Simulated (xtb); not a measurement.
C3H7Se, doublet, geometry from GFN2-xTB; xtb with GFN1-xTB.

Here is a job for xtb.
```
$ xtb mol.xyz --gfn 1 --uhf 1 --acc 30 --json

# file mol.xyz
11

C      1.46877991    -0.25432822     0.86543872
Se     0.41554163    -0.05376735    -0.61628463
C     -1.18084504     0.70970004     0.26603329
C     -1.83270670    -0.28399749     1.20658557
H      2.42848559    -0.71064755     0.70009780
H      1.39865856     0.49501331     1.63641543
H     -0.84408946     1.60160783     0.79823436
H     -1.85627806     1.00627080    -0.53722433
H     -1.11878517    -0.61767372     1.95705468
H     -2.67868228     0.18014769     1.71073362
H     -2.18909363    -1.15487441     0.66002031
```

### Question
Predict the main parts of the log of this xtb run.

### Answer

```
   ID    Z sym.   atoms
    1    6 C      1, 3, 4
    2   34 Se     2
    3    1 H      5-11

           -------------------------------------------------
          |                Calculation Setup                |
           -------------------------------------------------

           -------------------------------------------------
          |                 G F N 1 - x T B                 |
           -------------------------------------------------

          ...................................................
          :                      SETUP                      :
          :.................................................:
          :  # basis functions                  36          :
          :  # atomic orbitals                  35          :
          :  # shells                           23          :
          :  # electrons                        25          :
          :  # halogen bonds                     0          :
          :  max. iterations                   250          :
          :  Hamiltonian                  GFN1-xTB          :
          :  restarted?                      false          :
          :  GBSA solvation                  false          :
          :  PC potential                    false          :
          :  electronic temp.          300.0000000     K    :
          :  accuracy                   30.0000000          :
          :  -> integral cutoff          0.2000000E+02      :
          :  -> integral neglect         0.3000000E-06      :
          :  -> SCF convergence          0.3000000E-04 Eh   :
          :  -> wf. convergence          0.6000000E-03 e    :
          :  Broyden damping             0.4000000          :
          :  net charge                          0          :
          :  unpaired electrons                  1          :
          ...................................................

 iter      E             dE          RMSdq      gap      omega  full diag
   1    -13.4579126 -0.134579E+02  0.796E+00    3.48       0.0  T
   2    -13.4948741 -0.369615E-01  0.442E+00    2.42       1.0  T
   3    -13.4480116  0.468625E-01  0.360E+00    3.48       1.0  T
   4    -13.5298584 -0.818468E-01  0.256E-01    3.04       1.0  T
   5    -13.5300431 -0.184708E-03  0.428E-02    3.06       1.0  T
   6    -13.5300538 -0.106864E-04  0.209E-02    3.04       1.4  T
   7    -13.5300561 -0.233511E-05  0.963E-03    3.04       3.1  T
   8    -13.5300563 -0.199251E-06  0.327E-03    3.04       9.2  T
[...]
         :: total energy             -13.384880625752 Eh    ::
[...]
        35                          0.5345811              14.5467
      -------------------------------------------------------------
                  HL-Gap            0.1118770 Eh            3.0443 eV
             Fermi-level           -0.3166905 Eh           -8.6176 eV

  Mulliken/CM5 charges         n(s)   n(p)   n(d)
     1C    -0.17070 -0.27679   1.073  3.098  0.000
     2Se    0.10441  0.09806   1.949  3.950 -0.003
     3C    -0.04114 -0.15151   1.056  2.985  0.000
     4C    -0.08352 -0.23467   1.006  3.077  0.000
     5H     0.02769  0.08118   0.972  0.000  0.000
     6H     0.02504  0.07868   0.975  0.000  0.000
     7H     0.02637  0.08139   0.974  0.000  0.000
     8H     0.02323  0.07805   0.977  0.000  0.000
     9H     0.03135  0.08443   0.969  0.000  0.000
    10H     0.03121  0.08278   0.969  0.000  0.000
    11H     0.02607  0.07840   0.974  0.000  0.000

Wiberg/Mayer (AO) data.
largest (>0.10) Wiberg bond orders for each atom

 ---------------------------------------------------------------------------
     #   Z sym  total        # sym  WBO       # sym  WBO       # sym  WBO
 ---------------------------------------------------------------------------
     1   6 C    3.485 --     2 Se   1.447     6 H    0.999     5 H    0.993
     2  34 Se   2.393 --     1 C    1.447     3 C    0.938
     3   6 C    3.990 --     4 C    1.033     7 H    0.993     8 H    0.991
                             2 Se   0.938
     4   6 C    3.997 --     3 C    1.033    11 H    0.988     9 H    0.987
                            10 H    0.981
     5   1 H    1.007 --     1 C    0.993
     6   1 H    1.004 --     1 C    0.999
     7   1 H    1.009 --     3 C    0.993
     8   1 H    1.010 --     3 C    0.991
     9   1 H    1.012 --     4 C    0.987
    10   1 H    1.006 --     4 C    0.981
    11   1 H    1.010 --     4 C    0.988
 ---------------------------------------------------------------------------

Topologies differ in total number of bonds
Writing topology from bond orders to xtbtopo.mol

 dipole moment from electron density (au)
     X       Y       Z
  -0.2899   0.2877  -0.1979  total (Debye):    1.154

           -------------------------------------------------
          | TOTAL ENERGY              -13.384880625752 Eh   |
          | GRADIENT NORM               0.018092791156 Eh/α |
          | HOMO-LUMO GAP               3.044328584722 eV   |
           -------------------------------------------------

normal termination of xtb
```
